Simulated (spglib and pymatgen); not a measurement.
**K4NaCl5: one structure**

```
K4NaCl5
1.0
    7.23259    -2.17356     0.00000
    7.23259     2.17356     0.00000
   -5.28073     0.00000     9.30038
K Na Cl
4 1 5
Direct
  0.60411   0.60411   0.40044
  0.39589   0.39589   0.59956
  0.19645   0.19645   0.80698
  0.80355   0.80355   0.19302
  0.00000   0.00000   0.00000
  0.00000   0.00000   0.50000
  0.58896   0.58896   0.90872
  0.41104   0.41104   0.09128
  0.19431   0.19431   0.28392
  0.80569   0.80569   0.71608
```

Problem. Give the reciprocal lattice vectors (with 2π) and the volume of the Brillouin zone.

Solution. rows in 1/Å:
```
 0.4344  -1.4454   0.2466
 0.4344   1.4454   0.2466
 0.0000   0.0000   0.6756
```

Zone volume 0.8483 Å⁻³.

Problem. How many irreducible k-points remain of a Γ-centred 6×6×4 mesh, with time reversal?

Solution. 47 of 144.

Coordinates from mp-1223869 of the Materials Project (computed, not measured). By spglib and pymatgen, symprec 0.01 Å.
